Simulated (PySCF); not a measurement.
Method: B3LYP-D3(BJ)/def2-TZVP // PBE0-D4/def2-TZVP in PySCF. All species are isolated molecules in the gas phase. One relaxed conformer stands for a flexible species; it need not be the lowest. B3LYP has the VWN-RPA correlation part, as in Gaussian. Excitations are Tamm–Dancoff values on a coarser integration grid. The basis has no diffuse functions, so Rydberg states are missing or too high.

Reference species (SMILES): `NC(O)=C=O` (neutral, multiplicity 1).

```yaml
S1–T1 gap (TDA): 0.44 eV
S1 oscillator strength: 0.001
LUMO: -1.29 eV
```

After one change: the S1–T1 gap (TDA) goes up by 0.21 eV; the S1 oscillator strength hardly moves; the LUMO falls by 0.43 eV.

Task: Name the change that produced these shifts. The new species is one of these.
A. `C=NC(=O)O` (C–N–C–O torsion 65°, O–C–O–H torsion 0°)
B. `[H]/N=C/OC=O` (N–C–O–C torsion 180°, C–O–C–O torsion 0°)
C. `N#COCO`

Result: A, `C=NC(=O)O` (C–N–C–O torsion 65°, O–C–O–H torsion 0°)
